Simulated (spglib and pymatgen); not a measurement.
# ErSiNi in Pnma

Space group Pnma (No. 62); a = 6.759 Å, b = 4.112 Å, c = 7.086 Å, α = β = γ = 90.00°

```tsv
atom	site	symmetry	x	y	z
Er	4c	.m.	0.0088	0.7500	0.2971
Si	4c	.m.	0.3068	0.2500	0.4113
Ni	4c	.m.	0.1864	0.2500	0.0810
```

In the conventional cell, repeated periodically, the Er atom at (0.0088, 0.7500, 0.2971) of the first cell is removed; no atom relaxes.

Task: Give the symmetry of the changed crystal and its independent sites.

Result: Monoclinic, point group m (order 2, from 8), Pearson symbol mP11. Sites in one of the equivalent settings:

Space group Pm (No. 6); a = 6.7586 Å, b = 4.1115 Å, c = 7.0864 Å, α = β = γ = 90.00°

```csv
atom,site,symmetry,x,y,z
Er,1a,m,0.4912,0.0000,0.7971
Er,1b,m,0.5088,0.5000,0.2029
Er,1a,m,0.9912,0.0000,0.7029
Si,1a,m,0.8068,0.0000,0.0887
Si,1b,m,0.1932,0.5000,0.9113
Si,1b,m,0.6932,0.5000,0.5887
Si,1a,m,0.3068,0.0000,0.4113
Ni,1a,m,0.6864,0.0000,0.4190
Ni,1b,m,0.3136,0.5000,0.5810
Ni,1b,m,0.8136,0.5000,0.9190
Ni,1a,m,0.1864,0.0000,0.0810
```

Coordinates from mp-1213005 of the Materials Project (computed, not measured). By spglib and pymatgen, symprec 0.01 Å.
